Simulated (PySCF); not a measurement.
Gas-phase reaction: 2 SiCl₃ + 2 SiH₂ = 3 SiHCl₂ + SiH

Computed with PySCF and rigid-rotor harmonic-oscillator thermochemistry at 1 bar. † marks an energy on the PBE0/def2-TZVP geometry and frequencies. CCSD(T) freezes the core. Open shells (unrestricted): SiCl₃ (multiplicity 2), SiHCl₂ (multiplicity 2), SiH (multiplicity 2, electronic degeneracy 4); the rest are closed-shell singlets. Spin-orbit splitting is ignored; it lowers the true energy and changes the entropy of SiH. B3LYP is the form with VWN-RPA correlation. SiHCl₂: computed as isolated molecules; such fragments, hydroxides, amides, oligomers or adducts are transient or little studied in the gas. CCSD(T) isn't extrapolated to the basis-set limit; its ΔH°(298 K) is 32.5 kJ in def2-SVP and 32.6 kJ in def2-TZVPP. The harmonic model lacks anharmonicity and excited electronic states, which grow with temperature; levels with a mode under 35 cm⁻¹ are left out. Warning, large T1 diagnostic: SiH (CCSD(T)/def2-TZVPP†).

```json
[
 {"level": "B3LYP/def2-TZVP†", "ΔE electronic, kJ": "11", "ΔH°(298 K), kJ": "19", "ΔS°(298 K), J/K": "33", "ΔG°(1200 K), kJ": "-19"},
 {"level": "CCSD(T)/def2-SVP†", "ΔE electronic, kJ": "25", "ΔH°(298 K), kJ": "33", "ΔS°(298 K), J/K": "33", "ΔG°(1200 K), kJ": "-6"},
 {"level": "CCSD(T)/def2-TZVPP†", "ΔE electronic, kJ": "25", "ΔH°(298 K), kJ": "33", "ΔS°(298 K), J/K": "33", "ΔG°(1200 K), kJ": "-5"},
 {"level": "HF/def2-TZVP†", "ΔE electronic, kJ": "-59", "ΔH°(298 K), kJ": "-51", "ΔS°(298 K), J/K": "33", "ΔG°(1200 K), kJ": "-89"},
 {"level": "M06-2X/def2-TZVP†", "ΔE electronic, kJ": "19", "ΔH°(298 K), kJ": "27", "ΔS°(298 K), J/K": "33", "ΔG°(1200 K), kJ": "-11"},
 {"level": "PBE0/def2-SVP†", "ΔE electronic, kJ": "3", "ΔH°(298 K), kJ": "10", "ΔS°(298 K), J/K": "33", "ΔG°(1200 K), kJ": "-28"},
 {"level": "r2SCAN/def2-TZVP†", "ΔE electronic, kJ": "-14", "ΔH°(298 K), kJ": "-6", "ΔS°(298 K), J/K": "33", "ΔG°(1200 K), kJ": "-44"},
 {"level": "LDA/def2-TZVP†", "ΔE electronic, kJ": "24", "ΔH°(298 K), kJ": "31", "ΔS°(298 K), J/K": "33", "ΔG°(1200 K), kJ": "-7"},
 {"level": "ωB97M-V/def2-TZVP†", "ΔE electronic, kJ": "40", "ΔH°(298 K), kJ": "47", "ΔS°(298 K), J/K": "33", "ΔG°(1200 K), kJ": "9"},
 {"level": "ωB97X-V/def2-TZVP†", "ΔE electronic, kJ": "19", "ΔH°(298 K), kJ": "26", "ΔS°(298 K), J/K": "33", "ΔG°(1200 K), kJ": "-12"}
]
```
ΔH° is lowest at HF/def2-TZVP† and highest at ωB97M-V/def2-TZVP†. No reference value is set beside these.
